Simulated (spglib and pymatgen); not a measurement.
```
ErZnGa
1.0
    4.40711     0.00000     0.00000
   -2.20355     3.81667     0.00000
    0.00000     0.00000     7.07804
Er Zn Ga
2 2 2
Direct
  0.00000   0.00000   0.00000
  0.00000   0.00000   0.50000
  0.66667   0.33333   0.25000
  0.33333   0.66667   0.75000
  0.66667   0.33333   0.75000
  0.33333   0.66667   0.25000
```

Give the reciprocal lattice vectors (with 2π) and the volume of the Brillouin zone.

rows in 1/Å:
```
1.4257  0.8231  0.0000
0.0000  1.6462  0.0000
0.0000  0.0000  0.8877
```

Zone volume 2.083 Å⁻³.

Reduce the Γ-centred 6×6×3 Monkhorst–Pack mesh by symmetry and time reversal: how many points are left?

14 of 108.

Structure: Materials Project mp-1018690, relaxed with DFT. By spglib and pymatgen, symprec 0.01 Å.
